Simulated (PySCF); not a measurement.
Gas-phase reaction: Cl2 ⇌ 2 Cl

Computed with PySCF (xtb for GFN2) and rigid-rotor harmonic-oscillator thermochemistry at 1 bar. Table values come from the NASA 1993 polynomials. † marks an energy on the PBE0/def2-TZVP geometry and frequencies; other levels use their own. MP2 and CCSD(T) freeze the core. Open shells (unrestricted): Cl (multiplicity 2); the rest are closed-shell singlets. GFN2 has no spin-polarisation term. Spin-orbit splitting is ignored; it lowers the true energy and changes the entropy of Cl. MP2 isn't extrapolated to the basis-set limit. CCSD(T) isn't extrapolated to the basis-set limit.

| level | ΔH°(298 K), kJ |
|---|---|
| table | 242.6 |
| CCSD(T)/def2-SVP† | 173.1 |
| GFN2-xTB | ? |
| HF/def2-TZVP† | 76.4 |
| M06-2X/def2-TZVP† | ? |
| MP2/def2-TZVPP† | 240.9 |
| PBE/def2-SVP | ? |
| PBE0/def2-TZVP | ? |
| r2SCAN/def2-TZVP† | 247.3 |
| ωB97M-V/def2-TZVP† | 252.3 |

Question: Fill in the missing entries.

Answer: 
- GFN2-xTB, ΔH°(298 K), kJ: 300.1
- M06-2X/def2-TZVP†, ΔH°(298 K), kJ: 248.2
- PBE/def2-SVP, ΔH°(298 K), kJ: 253.8
- PBE0/def2-TZVP, ΔH°(298 K), kJ: 248.1
